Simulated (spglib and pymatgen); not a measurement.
## Sc(MnSn)6: a form to analyse

Here is the system:

```cif
data_Mn6ScSn6
_chemical_formula_sum 'Sc1 Mn6 Sn6'
_space_group_name_H-M_alt 'P 1'
_space_group_IT_number 1
_cell_length_a 5.60755
_cell_length_b 5.60755
_cell_length_c 9.09417
_cell_angle_alpha 90.000
_cell_angle_beta 90.000
_cell_angle_gamma 120.000
loop_
_space_group_symop_operation_xyz
  'x, y, z'
loop_
_atom_site_label
_atom_site_type_symbol
_atom_site_fract_x
_atom_site_fract_y
_atom_site_fract_z
_atom_site_occupancy
Sc1 Sc 0.00000 0.00000 0.00000 1
Mn1 Mn 0.50000 0.00000 0.75331 1
Mn2 Mn 0.50000 0.00000 0.24669 1
Mn3 Mn 0.50000 0.50000 0.75331 1
Mn4 Mn 0.50000 0.50000 0.24669 1
Mn5 Mn 0.00000 0.50000 0.75331 1
Mn6 Mn 0.00000 0.50000 0.24669 1
Sn1 Sn 0.00000 0.00000 0.67120 1
Sn2 Sn 0.00000 0.00000 0.32880 1
Sn3 Sn 0.33333 0.66667 0.50000 1
Sn4 Sn 0.66667 0.33333 0.50000 1
Sn5 Sn 0.33333 0.66667 0.00000 1
Sn6 Sn 0.66667 0.33333 0.00000 1
```

Q: Reduce this cell to its standard setting and name the space group.

A: Hexagonal, point group 6/mmm, Pearson symbol hP13; the primitive cell holds 13 atoms. Sites, in one of the equivalent choices of origin:

Space group P6/mmm (No. 191); a = b = 5.6076 Å, c = 9.0942 Å, α = β = 90.00°, γ = 120.00°

```json
[
 {"atom": "Sc", "site": "1a", "symmetry": "6/mmm", "x": "0.0000", "y": "0.0000", "z": "0.0000"},
 {"atom": "Mn", "site": "6i", "symmetry": "2mm", "x": "0.5000", "y": "0.5000", "z": "0.2467"},
 {"atom": "Sn", "site": "2e", "symmetry": "6mm", "x": "0.0000", "y": "0.0000", "z": "0.3288"},
 {"atom": "Sn", "site": "2d", "symmetry": "-6m2", "x": "0.3333", "y": "0.6667", "z": "0.5000"},
 {"atom": "Sn", "site": "2c", "symmetry": "-6m2", "x": "0.3333", "y": "0.6667", "z": "0.0000"}
]
```

Structure: Materials Project mp-12697, relaxed with DFT. By spglib and pymatgen, symprec 0.01 Å.
